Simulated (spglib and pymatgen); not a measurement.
Simulated powder pattern, Cu Kα1, λ = 1.54056 Å (kinematic, ideal powder, no thermal factors, no anomalous dispersion; the 14 strongest lines at most, above 1 %, up to 2θ = 90°):

```tsv
2θ (°)	I/Imax (%)
34.19	18
35.68	36
37.41	21
37.93	28
38.38	47
40.14	79
41.47	100
46.36	32
46.61	29
47.22	49
48.81	25
48.84	19
49.47	27
82.20	13
```

Q: Pick the candidate that matches the pattern.
A) Y2NiGe6, Amm2 (No. 38), a = 4.0690 Å, b = 4.0250 Å, c = 21.4039 Å, α = β = γ = 90.00°
B) Y3Ni19B10, C2/m (No. 12), a = 13.1355 Å, b = 8.7021 Å, c = 5.7709 Å, α = γ = 90.00°, β = 91.26°
C) Dy3Ni19B10, C2/m (No. 12), a = 13.1046 Å, b = 8.6970 Å, c = 5.7557 Å, α = γ = 90.00°, β = 91.32°
D) YCoNi, Imma (No. 74), a = 5.0284 Å, b = 5.0583 Å, c = 7.1877 Å, α = β = γ = 90.00°

A: B, Y3Ni19B10, C2/m (No. 12), a = 13.1355 Å, b = 8.7021 Å, c = 5.7709 Å, α = γ = 90.00°, β = 91.26°

Other candidates: YCoNi, DFT-relaxed, Materials Project mp-1215957; Y2NiGe6, DFT-relaxed, Materials Project mp-1205805; Dy3Ni19B10, DFT-relaxed, Materials Project mp-1197227.

The structure is the DFT-relaxed one (GGA, GGA+U or r2SCAN) of Materials Project entry mp-1199550. (spglib and pymatgen; tolerance 0.01 Å.)
